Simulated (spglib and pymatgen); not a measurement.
Total pair distribution g(r) of the ideal crystal, all pairs weighted alike, broadened by a Gaussian of σ = 0.08 Å:

| r (Å) | g(r) |
|---|---|
| 1.4 | 0.00 |
| 1.5 | 0.01 |
| 1.6 | 0.32 |
| 1.7 | 1.83 |
| 1.8 | 2.41 |
| 1.9 | 0.72 |
| 2.0 | 0.05 |
| 2.1 | 0.00 |
| 2.2 | 0.00 |
| 2.3 | 0.00 |
| 2.4 | 0.03 |
| 2.5 | 0.47 |
| 2.6 | 1.74 |
| 2.7 | 2.14 |
| 2.8 | 2.32 |
| 2.9 | 2.22 |
| 3.0 | 1.10 |
| 3.1 | 0.91 |
| 3.2 | 0.87 |
| 3.3 | 0.68 |
| 3.4 | 0.88 |
| 3.5 | 1.12 |
| 3.6 | 1.37 |
| 3.7 | 1.07 |
| 3.8 | 0.54 |
| 3.9 | 0.79 |
| 4.0 | 1.36 |
| 4.1 | 1.43 |
| 4.2 | 0.81 |
| 4.3 | 0.63 |
| 4.4 | 0.68 |
| 4.5 | 0.67 |
| 4.6 | 0.97 |
| 4.7 | 0.91 |
| 4.8 | 0.77 |
| 4.9 | 0.92 |
| 5.0 | 0.96 |
| 5.1 | 0.97 |
| 5.2 | 1.14 |
| 5.3 | 1.15 |
| 5.4 | 0.92 |
| 5.5 | 0.92 |
| 5.6 | 1.24 |
| 5.7 | 1.16 |
| 5.8 | 0.97 |
| 5.9 | 0.91 |
| 6.0 | 0.85 |

Q: Pick the candidate that matches the pair distribution.
A. Sr2NbN3, C2/c (No. 15), a = 6.0554 Å, b = 11.2616 Å, c = 12.6111 Å, α = γ = 90.00°, β = 92.68°
B. Sr2CrN3, Cmce (No. 64), a = 5.6242 Å, b = 10.9508 Å, c = 12.2854 Å, α = β = γ = 90.00°
C. SrTcN3, C2/c (No. 15), a = 10.8454 Å, b = 10.4354 Å, c = 6.0882 Å, α = γ = 90.00°, β = 105.36°
D. Sr12Sn4N3, P4/mmm (No. 123), a = b = 5.2510 Å, c = 21.1908 Å, α = β = γ = 90.00°

A: B, Sr2CrN3, Cmce (No. 64), a = 5.6242 Å, b = 10.9508 Å, c = 12.2854 Å, α = β = γ = 90.00°

Other candidates: Sr12Sn4N3, DFT-relaxed, Materials Project mp-1218874; Sr2NbN3, DFT-relaxed, Materials Project mp-17701; SrTcN3, DFT-relaxed, Materials Project mp-989627.

Structure: Materials Project mp-1029923, relaxed with DFT. Worked out with spglib and pymatgen to 0.01 Å.
